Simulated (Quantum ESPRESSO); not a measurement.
Field gradients of Rb$_{2}$LiSbF$_{6}$ from the PAW reconstruction of the field gradient on a scalar-relativistic PBE ground state (a modified build of Quantum ESPRESSO, JTH datasets), 22.5 Ha, k-mesh 5×5×5 through Γ:

```yaml
crystal:
  lattice:
    - [0.00000, 4.33458, 4.46593]
    - [4.33458, 0.00000, 4.46593]
    - [4.33458, 4.33458, 0.00000]
  atoms:
    - { symbol: Rb, position: [0.75000, 0.75000, 0.75000] }
    - { symbol: Rb, position: [0.25000, 0.25000, 0.25000] }
    - { symbol: Li, position: [0.50000, 0.50000, 0.50000] }
    - { symbol: Sb, position: [0.00000, 0.00000, 0.00000] }
    - { symbol: F, position: [0.74406, 0.25594, 0.25594] }
    - { symbol: F, position: [0.25594, 0.74406, 0.74406] }
    - { symbol: F, position: [0.25594, 0.74406, 0.25594] }
    - { symbol: F, position: [0.74406, 0.25594, 0.74406] }
    - { symbol: F, position: [0.24880, 0.24880, 0.75120] }
    - { symbol: F, position: [0.75120, 0.75120, 0.24880] }
```
The cell was made here from a computed Materials Project entry: strained by +2 % along the cube axis and by -1 % across it, atoms relaxed (PBE without dispersion, pw.x of Quantum ESPRESSO, symmetry kept). The parent is Rb2LiSbF6 in Fm-3m; whether this form has been observed was not checked. Stability against distortions was not tested.

Vzz is the sum of three terms, each taken along its main axis: the smooth valence density, the ions (nucleus and frozen core) with the augmentation charges of all other spheres, and the all-electron minus smooth density in the atom's own sphere. The split hangs on the datasets.  Cores are frozen. Against all-electron runs on small test molecules, this scheme's |Vzz| missed by −6 to +4 % (−29 % in KF) on F. Sb had no test against all-electron runs. Spin–orbit coupling is left out, a limit on Sb.

```tsv
site	smooth valence density	ions and other spheres	own sphere	Vzz (a.u.)
Sb (atom 4)	-0.001	0.000	___	___
F1 (atoms 5, 6, 7, 8)	-0.028	0.148	___	___
F2 (atoms 9, 10)	-0.015	0.131	___	___
```

Some entries are withheld; supply them.


- Sb (atom 4), own sphere: -0.027
- Sb (atom 4), Vzz (a.u.): -0.027
- F1 (atoms 5, 6, 7, 8), own sphere: 0.524
- F1 (atoms 5, 6, 7, 8), Vzz (a.u.): 0.644
- F2 (atoms 9, 10), own sphere: 0.511
- F2 (atoms 9, 10), Vzz (a.u.): 0.628
